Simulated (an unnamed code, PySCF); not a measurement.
C3H6Ge, SMILES `C=[CH][Ge][CH3]` (lower singlet; C–C–Ge–C torsion 180°) (charge 0, multiplicity 1). This singlet lies 1.33 eV below the relaxed triplet at the level B3LYP-D3(BJ)/def2-TZVP (PySCF).

The numbers are results of the unnamed code with CAM-B3LYP/cc-pVTZ // B3LYP-D3(BJ)/def2-TZVP, not measurements.

Input for the unnamed code:
```yaml
crystal:
  periodic: [false, false, false]
  atoms:
    - { symbol: C, position_ang: [2.221657, 0.227469, -0.076374] }
    - { symbol: C, position_ang: [0.88879, 0.259344, -0.176665] }
    - { symbol: Ge, position_ang: [-0.202847, -0.926193, 0.982287] }
    - { symbol: C, position_ang: [-1.990092, -0.327225, 0.280093] }
    - { symbol: H, position_ang: [2.877893, 0.849493, -0.679614] }
    - { symbol: H, position_ang: [2.717578, -0.434986, 0.628118] }
    - { symbol: H, position_ang: [0.442489, 0.94224, -0.89851] }
    - { symbol: H, position_ang: [-2.03516, -0.508144, -0.798871] }
    - { symbol: H, position_ang: [-2.825251, -0.834721, 0.760962] }
    - { symbol: H, position_ang: [-2.095056, 0.75272, 0.426947] }
basis:
  gaussian: { orbitals: cc-pVTZ }
hamiltonian:
  xc: cam_b3lyp
```

Output:

```
Functional definition: CAM-B3LYP
1259 factors; their error is unknown
326 factors; integrals over basis functions are off by at most 1.1e-5 eV
mean field evaluation 1: about -59720.4340 eV, gradient 6.1e1 eV
mean field evaluation 2: about -59719.7844 eV, gradient 6.1e1 eV
mean field evaluation 4: about -59728.9318 eV, gradient 2.7e0 eV
mean field evaluation 8: about -59728.9487 eV, gradient 4.5e-2 eV
mean field evaluation 16: about -59729.0955 eV, gradient 2.6e-5 eV
mean field -59729.09547429 eV, -2195.0037728450 hartree, gradient 2.6e-5 eV, S^2 0.000000; 0 other end points of the search recorded, 0 dependent functions left out
reference -59729.09560217 eV, -2195.0037775446 hartree; 28, 28 occupied and 189, 189 virtual orbitals, 1259 factors
Total energy: -59729.09560217 eV, -2195.0037775446 hartree
```
